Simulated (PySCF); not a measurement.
Gas-phase reaction: 2 GaNH₂ ⇌ 2 GaH + H₂ + 2 N

Computed with PySCF and rigid-rotor harmonic-oscillator thermochemistry at 1 bar. † marks an energy on the PBE0/def2-TZVP geometry and frequencies; other levels use their own. Open shells (unrestricted): N (multiplicity 4); the rest are closed-shell singlets. Ga: all electrons, no relativistic terms. GaNH₂, GaH: computed as isolated molecules; such fragments, hydroxides, amides, oligomers or adducts are transient or little studied in the gas.

PBE/def2-SVP gives ΔH°(298 K) = 1267 kJ.

Q: What do ωB97X-V/def2-TZVP†, M06-2X/def2-TZVP†, PBE/def2-TZVP† give?

A: ωB97X-V/def2-TZVP†: 1191 kJ; M06-2X/def2-TZVP†: 1189 kJ; PBE/def2-TZVP†: 1261 kJ. For scale, ΔH°(298 K) is 1267 kJ at this level, 1188 kJ at ωB97M-V/def2-TZVP†, and runs from 568 to 1867 kJ over the 20 levels computed († marks an energy on the PBE0/def2-TZVP geometry).
